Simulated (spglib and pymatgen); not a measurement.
A powder of Er(CoGe)$_{2}$ is tetragonal.

Simulated powder pattern, Ag Kα, λ = 0.560885 Å (kinematic, ideal powder, no thermal factors, no anomalous dispersion; the 18 strongest lines at most, above 1 %, up to 2θ = 30°):

```json
[
 {"2θ (°)": "8.84", "I/Imax (%)": "11"},
 {"2θ (°)": "11.66", "I/Imax (%)": "30"},
 {"2θ (°)": "12.70", "I/Imax (%)": "100"},
 {"2θ (°)": "12.88", "I/Imax (%)": "6.3"},
 {"2θ (°)": "13.32", "I/Imax (%)": "94"},
 {"2θ (°)": "16.52", "I/Imax (%)": "62"},
 {"2θ (°)": "17.41", "I/Imax (%)": "5.6"},
 {"2θ (°)": "18.13", "I/Imax (%)": "35"},
 {"2θ (°)": "20.89", "I/Imax (%)": "51"},
 {"2θ (°)": "21.00", "I/Imax (%)": "6.3"},
 {"2θ (°)": "22.67", "I/Imax (%)": "23"},
 {"2θ (°)": "23.44", "I/Imax (%)": "22"},
 {"2θ (°)": "24.62", "I/Imax (%)": "28"},
 {"2θ (°)": "25.93", "I/Imax (%)": "7.8"},
 {"2θ (°)": "26.25", "I/Imax (%)": "6.8"},
 {"2θ (°)": "26.75", "I/Imax (%)": "12"},
 {"2θ (°)": "27.06", "I/Imax (%)": "23"},
 {"2θ (°)": "29.79", "I/Imax (%)": "7.6"}
]
```

Q: Index the lines and give the lattice centring and cell parameters.

A: Centring I, a = b = 3.905 Å, c = 10.000 Å, α = β = γ = 90.00°. Lines: 8.84° (101), 11.66° (110), 12.70° (103), 12.88° (004), 13.32° (112), 16.52° (200), 17.41° (114), 18.13° (105), 20.89° (213), 21.00° (204), 22.67° (116), 23.44° (220), 24.62° (215), 25.93° (008), 26.25° (310), 26.75° (303), 27.06° (312), 29.79° (305). The structure behind the pattern has space group I4/mmm (No. 139); the lines alone need not fix it.

The structure is the DFT-relaxed one (GGA, GGA+U or r2SCAN) of Materials Project entry mp-5497. Worked out with spglib and pymatgen to 0.01 Å.
